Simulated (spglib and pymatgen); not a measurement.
## NaErGeO₄: one structure

NaErGeO4: orthorhombic, a = 11.3087 Å, b = 6.3677 Å, c = 5.2355 Å, α = 90.00°, β = 90.00°, γ = 90.00°.

Task: Compute d for (321) and (1 -1 1) and their interplanar angle.

Result: d(321) = 2.206 Å, d(1 -1 1) = 3.808 Å, angle between normals 84.9°; both lie in the zone [3 -2 -5].

Task: Give the spacings of the planes (-1 3 3) and (3 -1 -1) and the angle between them.

Result: d(-1 3 3) = 1.339 Å, d(3 -1 -1) = 2.757 Å, angle between normals 139.8°; both lie in the zone [0 1 -1].

Task: Compute d for (3 -2 2) and (321) and their interplanar angle.

Result: d(3 -2 2) = 1.782 Å, d(321) = 2.206 Å, angle between normals 79.9°; both lie in the zone [-2 1 4].

Structure: Materials Project mp-17487, relaxed with DFT. Worked out with spglib and pymatgen to 0.01 Å.
